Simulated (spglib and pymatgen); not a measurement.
Hf₂N₂O: triclinic, a = 8.6529 Å, b = 8.6683 Å, c = 8.6771 Å, α = 109.33°, β = 109.46°, γ = 109.39°.

### Question
Compute d for (2 -1 1) and (100) and their interplanar angle.

### Answer
d(2 -1 1) = 3.165 Å, d(100) = 7.079 Å, angle between normals 26.6°; both lie in the zone [011].

### Question
Give the spacings of the planes (322) and (-2 3 0) and the angle between them.

### Answer
d(322) = 1.236 Å, d(-2 3 0) = 2.675 Å, angle between normals 76.9°; both lie in the zone [-6 -4 13].

### Question
Give the spacings of the planes (331) and (0 -1 1) and the angle between them.

### Answer
d(331) = 1.218 Å, d(0 -1 1) = 7.075 Å, angle between normals 99.9°; both lie in the zone [4 -3 -3].

The structure is the DFT-relaxed one (GGA, GGA+U or r2SCAN) of Materials Project entry mp-780075. By spglib and pymatgen, symprec 0.01 Å.
